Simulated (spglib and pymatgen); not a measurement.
Simulated powder pattern, Fe Kα, λ = 1.93735 Å (kinematic, ideal powder, no thermal factors, no anomalous dispersion; the 14 strongest lines at most, above 1 %, up to 2θ = 90°):

```json
[
 {"2θ (°)": "20.37", "I/Imax (%)": "25"},
 {"2θ (°)": "31.97", "I/Imax (%)": "100"},
 {"2θ (°)": "35.67", "I/Imax (%)": "48"},
 {"2θ (°)": "41.42", "I/Imax (%)": "24"},
 {"2θ (°)": "48.64", "I/Imax (%)": "95"},
 {"2θ (°)": "49.95", "I/Imax (%)": "21"},
 {"2θ (°)": "55.79", "I/Imax (%)": "13"},
 {"2θ (°)": "61.76", "I/Imax (%)": "24"},
 {"2θ (°)": "62.88", "I/Imax (%)": "20"},
 {"2θ (°)": "64.08", "I/Imax (%)": "8.4"},
 {"2θ (°)": "66.84", "I/Imax (%)": "13"},
 {"2θ (°)": "75.55", "I/Imax (%)": "16"},
 {"2θ (°)": "78.13", "I/Imax (%)": "10"},
 {"2θ (°)": "84.38", "I/Imax (%)": "19"}
]
```

Q: Pick the candidate that matches the pattern.
A) GdDy, P-6m2 (No. 187), a = b = 3.6102 Å, c = 5.8919 Å, α = β = 90.00°, γ = 120.00°
B) GdTe, P-6m2 (No. 187), a = b = 4.1416 Å, c = 4.1052 Å, α = β = 90.00°, γ = 120.00°
C) GdAl, Cmcm (No. 63), a = 9.1695 Å, b = 7.4788 Å, c = 5.5901 Å, α = β = γ = 90.00°
D) GdAl3, P6₃/mmc (No. 194), a = b = 6.3256 Å, c = 4.5885 Å, α = β = 90.00°, γ = 120.00°

A: D, GdAl3, P6₃/mmc (No. 194), a = b = 6.3256 Å, c = 4.5885 Å, α = β = 90.00°, γ = 120.00°

Other candidates: GdAl, DFT-relaxed, Materials Project mp-1078585; GdTe, DFT-relaxed, Materials Project mp-1184509; GdDy, DFT-relaxed, Materials Project mp-1224750.

Coordinates from mp-865411 of the Materials Project (computed, not measured). (spglib and pymatgen; tolerance 0.01 Å.)
